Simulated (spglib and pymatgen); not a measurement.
Space group P-3 (No. 147); a = 10.1836 Å, b = 10.1836 Å, c = 3.5207 Å, α = 90.00°, β = 90.00°, γ = 120.00°

```
atom  site  symmetry       x       y       z
----  ----  --------  ------  ------  ------
K       1b      -3..  0.0000  0.0000  0.5000
Nb      6g         1  0.1043  0.6165  0.2508
Se      6g         1  0.0595  0.3409  0.2485
Se      2d       3..  0.6667  0.3333  0.2499
```

Which tensor components does the point group allow?

Point group: -3
Centre of inversion: yes
Chiral (Sohncke) group: no
Spontaneous polarisation: forbidden
Dielectric tensor: 2 independent; non-zero ε11, ε22, ε33
Piezoelectric tensor: all zero
Elastic tensor: 7 independent; non-zero C11, C12, C13, C14, C15, C22, C23, C24, C25, C33, C44, C46, C55, C56, C66

(Cartesian frame: a along x, b in the xy plane; Voigt indices.)

Structure: Materials Project mp-1223754, relaxed with DFT. Worked out with spglib and pymatgen to 0.01 Å.
